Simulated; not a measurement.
## Rb2MnAgF6: electronic free energy of the static lattice less the lowest against volume, fitted and tested on a withheld row

System: Rb2MnAgF6, 2 Rb, 1 Mn, 1 Ag and 6 F in the cell, space group Fm-3m. From the study “Predicting a coupling of Rb2MnAgF6 from a short series in isotropic strain”.

Method: PBEsol with U = 4 eV on Mn d; plane-wave spin-polarised DFT, collinear, default PAW files, exchange couplings from one run's states. Settings shared by all rows: cutoff 420 eV, 6×6×6 k-mesh, Fermi-Dirac occupations, smearing width 0.05 eV, search for lower states off, 6×6×6 mesh for the sums, bands up to c94, PAW set soft 2, starting moments 0 0 3.6 0 0 0 0 0 0 0 μB. The run is spin-polarised, with a total moment of 4.00 μB a cell. The program's warnings: filled band counts differ across k points.

Each row is one run; the cell is scaled evenly and the fractional positions agree within 0.0002.

Computed values, one withheld (times on 8 threads of Arm Neoverse N1, shared host):

```csv
volume (Å³/atom),electronic free energy of the static lattice less the lowest (meV/atom),time
14.939,20.94,92 s
15.892,0.00,1.7 min
16.885,?,99 s
17.919,27.72,1.7 min
18.994,66.59,1.8 min
```

**Question.** Fit the rows given and predict the electronic free energy of the static lattice less the lowest at volume = 16.885 Å³/atom.

**Law.** Energy against volume follows the Birch–Murnaghan form, which is a polynomial in the Eulerian strain: second order (which fixes B′ at 4), a parabola in t = (V/16.885)^(−2/3) − 1. In symbols, E = c0 + c1 t + c2 t², with electronic free energy of the static lattice less the lowest in meV/atom.

**Fit.** Least squares on 4 rows gives c0 = 3.9376, c1 = -349.098 and c2 = 6424.05.

```csv
volume (Å³/atom),t,computed,fit,computed − fit
14.939,0.085058,20.94,20.721,0.219
15.892,0.041234,0.00,0.465,-0.465
17.919,-0.038849,27.72,27.195,0.525
18.994,-0.075466,66.59,66.868,-0.278
```

The slope vanishes at t = 0.02717, so the minimum lies at V = 16.885 × (1 + t)^(−3/2) = 16.22 Å³/atom. There B = V d²E/dV² = (4/9)(1 + t)² (d²E/dt²) / V = 59.5 GPa.

**Prediction.** At volume = 16.885 Å³/atom, t = 0, so the law predicts 3.938 meV/atom. The computed value is 4.03 meV/atom, 0.092 above the prediction. The row lies between fitted rows, so this is an interpolation.

[Logs and program files are shortened in this print: banners, set-up blocks, solver, clock and traceback lines can be left out without a mark of their own.]

[Logs are printed without paths, hosts, clocks, repeated set-up lines and the standing remarks that a program may print on its own settings, such as how far it seeks lower states.]

[Hosts, paths, dates, database ids (printed as entryN), source tags and the programs' standing remarks are cut or masked in the printed files.]

[Where a cell is said to come from a database of computed structures, the database is the Materials Project.]
